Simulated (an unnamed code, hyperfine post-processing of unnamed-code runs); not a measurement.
# Hyperfine shifts in Li4Fe3CoO8 from spin-polarised DFT, part 2 of 2

Aim: the shifts that the unpaired electrons of Fe give to the NMR lines of 7Li, 17O and 59Co in Li4Fe3CoO8 at 330 K.

DFT, PBEsol+U, plane-wave PAW, default files, collinear spin, scalar-relativistic.

So far. Step 2 (Saturated spin state): Spin density in the ac plane of the conventional cell at fractional y = 0.000, with atoms of Co and Fe and O and Li within 0.2 Å of it.

## (3) Spin flips

Above the ordering point the moments are not free: their couplings set the Weiss constant, which scales every shift. Reversing one ion measures these couplings, and shows at once how much of each shift that ion sends.

File input.yaml:

```yaml
crystal:
  lattice:
    - [2.9430492291, 1.6991702647, 4.8777324985]
    - [-2.9430492291, 1.6991702647, 4.8777324985]
    - [0.0, -3.3983405293, 4.8777324985]
  atoms:
    - { symbol: Co, position: [0.0, 0.0, 0.0] }
    - { symbol: Fe, position: [0.0, 0.5, 0.5], spin: -3.9 }
    - { symbol: Fe, position: [0.5, 0.0, 0.5], spin: 3.9 }
    - { symbol: Fe, position: [0.5, 0.5, 0.0], spin: 3.9 }
    - { symbol: O, position: [0.7541678217, 0.2344778076, 0.2344778076] }
    - { symbol: O, position: [0.2344778076, 0.7541678217, 0.2344778076] }
    - { symbol: O, position: [0.2344778076, 0.2344778076, 0.7541678217] }
    - { symbol: O, position: [0.2458321783, 0.7655221924, 0.7655221924] }
    - { symbol: O, position: [0.7433945422, 0.7433945422, 0.7433945422] }
    - { symbol: O, position: [0.7655221924, 0.2458321783, 0.7655221924] }
    - { symbol: O, position: [0.7655221924, 0.7655221924, 0.2458321783] }
    - { symbol: O, position: [0.2566054578, 0.2566054578, 0.2566054578] }
    - { symbol: Li, position: [0.5, 0.0, 0.0] }
    - { symbol: Li, position: [0.0, 0.5, 0.0] }
    - { symbol: Li, position: [0.0, 0.0, 0.5] }
    - { symbol: Li, position: [0.5, 0.5, 0.5] }
magnetization:
  spin_polarized: true
kpoints:
  mp_grid: { grid: [4, 4, 4] }
scf:
  lower_state_search: "off"
  occupations: { method: fermi_dirac, width: 0.02 }
hamiltonian:
  xc: pbesol
  hubbard: [{ species: Fe, l: d, u_eff: 4 }]
output:
  efg:
    contact_densities: true
    quadrupole_moments_barn: { Co: 0.42, O: -0.02558, Li: -0.0401 }
  forces: false
```

Command:

```console
$ dft run input.yaml --threads 4 --pin off --max-ram 8192MiB --backend cpu --events-out ev --progress --plain --runs-dir out
```

Log:

```text
[a pick of lines, long numbers rounded; other set-up, energy and force rows are left out]
[...]
atom   1  Co V_zz =    -1.723036   η = 0.0063   by run symmetry: allowed   C_q = -17.4984 MHz
[...]
atom   2  Fe V_zz =    +1.884118   η = 0.5328   by run symmetry: allowed
[...]
atom   3  Fe V_zz =    +1.846239   η = 0.7015   by run symmetry: allowed
[...]
atom   4  Fe V_zz =    +1.846239   η = 0.7015   by run symmetry: allowed
[...]
atom   5  O  V_zz =    +5.428107   η = 0.1597   by run symmetry: allowed   C_q = -3.3574 MHz
[...]
atom   6  O  V_zz =    +5.502131   η = 0.1776   by run symmetry: allowed   C_q = -3.4032 MHz
[...]
atom   7  O  V_zz =    +5.502131   η = 0.1776   by run symmetry: allowed   C_q = -3.4032 MHz
[...]
atom   8  O  V_zz =    +5.428107   η = 0.1597   by run symmetry: allowed   C_q = -3.3574 MHz
[...]
atom   9  O  V_zz =    -0.545040   η = 0.2716   by run symmetry: allowed   C_q = +0.3371 MHz
[...]
atom  10  O  V_zz =    +5.502131   η = 0.1776   by run symmetry: allowed   C_q = -3.4032 MHz
[...]
atom  11  O  V_zz =    +5.502131   η = 0.1776   by run symmetry: allowed   C_q = -3.4032 MHz
[...]
atom  12  O  V_zz =    -0.545040   η = 0.2716   by run symmetry: allowed   C_q = +0.3371 MHz
[...]
atom  13  Li V_zz =    -0.042477   η = 0.6032   by run symmetry: allowed   C_q = +0.0412 MHz
[...]
atom  14  Li V_zz =    -0.042126   η = 0.6153   by run symmetry: allowed   C_q = +0.0408 MHz
[...]
atom  15  Li V_zz =    -0.042126   η = 0.6153   by run symmetry: allowed   C_q = +0.0408 MHz
[...]
atom  16  Li V_zz =    +0.050170   η = 0.0246   by run symmetry: allowed   C_q = -0.0486 MHz
[...]
Occupation matrices written to <dir>
```

It took 14 s on 4 threads of AMD EPYC 9R14 (Zen 4), shared host; peak memory 1.1 GiB; 48 s of CPU time.

The parallel state has -23737.4790 eV at zero smearing. Each flip reverses one ion with all its periodic images. It gives an energy and, by half the change of the contact field, the share of that set of ions in each shift at 330 K (ppm; atoms of one site can get unlike shares):

| atom reversed | energy (eV) | change (meV) | Li(1) | Li(2) | O(1) | O(2) | Co |
| --- | --- | --- | --- | --- | --- | --- | --- |
| Fe2 | -23737.4731 | 5.9 | 159 / 2020 | -27 | 245 / 17900 | 18200 | 4220 |

In mean-field theory Θ = ΔE (S + 1) / (6 S k_B): Θ = 16 K. Couplings between an ion and its own images are missing, but in this cell they lie beyond the nearest magnetic neighbours. Θ = 0 is used for the shifts.

## (4) The ladder of functionals

Spin transfer to the ligands hangs on how far the functional delocalises the open shell, so other levels show how much the fields depend on it.

Contact fields (T) with all moments parallel; times on 4 threads of AMD EPYC 9R14 (Zen 4), shared host.

| level | moment (μB) | time | Li(1) | Li(2) | O(1) | O(2) | Co |
| --- | --- | --- | --- | --- | --- | --- | --- |
| PBEsol +U Fe 4 eV | 15.00 | 10 s | 0.495 | -0.0174 | 7.59 | 11.5 | 2.62 |
| LDA +U Fe 5.3 eV | 15.00 | 6.9 s | 0.445 | -0.0173 | 6.94 | 10.6 | 2.58 |
| PBEsol +U Fe 5.3 eV | 15.00 | 9.1 s | 0.471 | -0.0202 | 7.30 | 11.2 | 2.46 |

## (5) Scaling to the paramagnet

The shift is δ = B · g μB (S + 1) / (3 k_B (T − Θ)) with g = 2; at 330 K and Θ = 0 K one tesla gives 4749 ppm. The anisotropy is a sum over point dipoles on the Fe ions, scaled alike; on atoms bound to Fe, spin in their own p shell adds an anisotropy that this leaves out.

| site | nucleus | δ_iso (ppm) | with the calculated Θ | reduced anisotropy (ppm) | asymmetry |
| --- | --- | --- | --- | --- | --- |
| Li(1) | 7Li | 2350 | 2470 | 3560 | 0.61 |
| Li(2) | 7Li | -83 | -87 | 4380 | 0.00 |
| O(1) | 17O | 36000 | 37900 | -4900 | 0.19 |
| O(2) | 17O | 54500 | 57300 | -746 | 0.00 |
| Co | 59Co | 12400 | 13100 | -4480 | 0.00 |

The reduced anisotropy is δ_zz − δ_iso, with zz the principal value farthest from δ_iso. The Weiss constant adds its own doubt: exchange couplings from semilocal functionals with a U can miss even their sign, and a Θ lower by 100 K would lower every shift by 23 %.

7Li MAS at 2.35 T (38.9 MHz), 62.5 kHz, 330 K; contact and dipolar shift alone, no orbital or quadrupolar part; lines under 1.5 % of the strongest are left out. NMR lines, with heights relative to the strongest:

| position (ppm) | label | intensity |
| --- | --- | --- |
| -3297.1 | Li(2) -2 | 3.6 |
| -2470.5 | Li(1) -3 | 1.7 |
| -1689.9 | Li(2) -1 | 25 |
| -863.3 | Li(1) -2 | 9.2 |
| -82.7 | Li(2) centre | 26 |
| 743.9 | Li(1) -1 | 56 |
| 1524.4 | Li(2) +1 | 10 |
| 2351.0 | Li(1) centre | 100 |
| 3131.6 | Li(2) +2 | 8.3 |
| 3958.2 | Li(1) +1 | 38 |
| 4738.7 | Li(2) +3 | 1.7 |
| 5565.3 | Li(1) +2 | 16 |
| 7172.5 | Li(1) +3 | 2.8 |

## (6) Summary of results

```yaml
spin_of_fe: 2.50
weiss_constant_mean_field_rough_not_used: 16 K
7li_contact_shift_at_330_k_theta_0_k: 2350, -83 ppm
17o_contact_shift_at_330_k_theta_0_k: 36000, 54500 ppm
59co_contact_shift_at_330_k_theta_0_k: 12400 ppm
```

In words: At 330 K the Fe moments shift 7Li on Li(1) by 2350 ppm, 7Li on Li(2) by -83 ppm, 17O on O(1) by 36000 ppm, 17O on O(2) by 54500 ppm and 59Co on Co by 12400 ppm, scaled with a pure Curie law. No measured Weiss constant is at hand, and the one from single flips is too rough to scale with, so the shifts are given for a pure Curie law; each 30 K of Θ would move them by about 9 %. The calculated Θ of 16 K would multiply them by 1.05. Over the levels shown that keep the moment, the field at Li(1) runs from 0.445 T (LDA +U Fe 5.3 eV) to 0.495 T (PBEsol +U Fe 4 eV). 2 further runs of this session (trial settings, or flips that did not finish) are not shown. The shift of Li(2) is negative: the spin density at the nucleus is opposite to the Fe moments, the mark of spin polarisation outweighing delocalisation. All this holds only well above the ordering temperature and the strongest exchange, neither of which is computed. The orbital (chemical) shift and the pseudocontact shift from g anisotropy are not included. For anions bound to the magnetic ion the point-dipole anisotropy lacks the spin in their own p orbitals, and their lines are broad and relax fast. On O(1) and O(2) total and valence fields differ by over a quarter of the total (by up to 0.38 times the total); that core part hangs on the functional and on the program's treatment of the cores, and where it exceeds the total neither size nor sign of the shift is settled. The dipole sum is for a spherical crystallite; bulk susceptibility, which broadens real lines, and quadrupolar couplings are left out.

[Logs are printed without paths, hosts, clocks, repeated set-up lines and the standing remarks that a program may print on its own settings, such as how far it seeks lower states.]

[Hosts, paths, dates, database ids (printed as entryN), source tags and the programs' standing remarks are cut or masked in the printed files.]
